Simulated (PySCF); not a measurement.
Precursor series metal swap MX4 OH. Isolated molecules, 0 K electronic values unless said otherwise. One relaxed conformer stands for each flexible species; it need not be the lowest.

Computed with PBE-D3(BJ)/def2-TZVP // BP86-D3(BJ)/def2-SVP (PySCF). 

| species | LUMO (eV) | mean distance from the central atom to its bonded neighbours (Å) | coordination number |
|---|---|---|---|
| M = Ti ([Ti(OH)4]) | (withheld) | 1.810 | (withheld) |
| M = Zr | -0.64 | 1.940 | 4 |
| M = Hf ([Hf(OH)4]) | -0.62 | 1.942 | 4 |
| M = V, oxo ([V(=O)(OH)3]) | -3.30 | (withheld) | 4 |
| M = Nb, oxo ([Nb(=O)(OH)3]) | -1.78 | 1.868 | 4 |
| M = Ta, oxo | (withheld) | 1.881 | 4 |
| M = Mo, oxo ([Mo(=O)(OH)4]) | -4.54 | 1.873 | 5 |
| M = W, oxo ([W(=O)(OH)4]) | (withheld) | 1.888 | 5 |
| M = Cr, dioxo | (withheld) | 1.657 | (withheld) |
| M = Mo, dioxo ([Mo(=O)2(OH)2]) | -3.30 | 1.791 | (withheld) |
| M = W, dioxo | -2.68 | 1.813 | 4 |

Q: What belongs in the gaps?

A: 
- M = Ti ([Ti(OH)4]), LUMO (eV): -2.24
- M = Ti ([Ti(OH)4]), coordination number: 4
- M = V, oxo ([V(=O)(OH)3]), mean distance from the central atom to its bonded neighbours (Å): 1.726
- M = Ta, oxo, LUMO (eV): -1.15
- M = W, oxo ([W(=O)(OH)4]), LUMO (eV): -3.82
- M = Cr, dioxo, LUMO (eV): -4.81
- M = Cr, dioxo, coordination number: 4
- M = Mo, dioxo ([Mo(=O)2(OH)2]), coordination number: 4
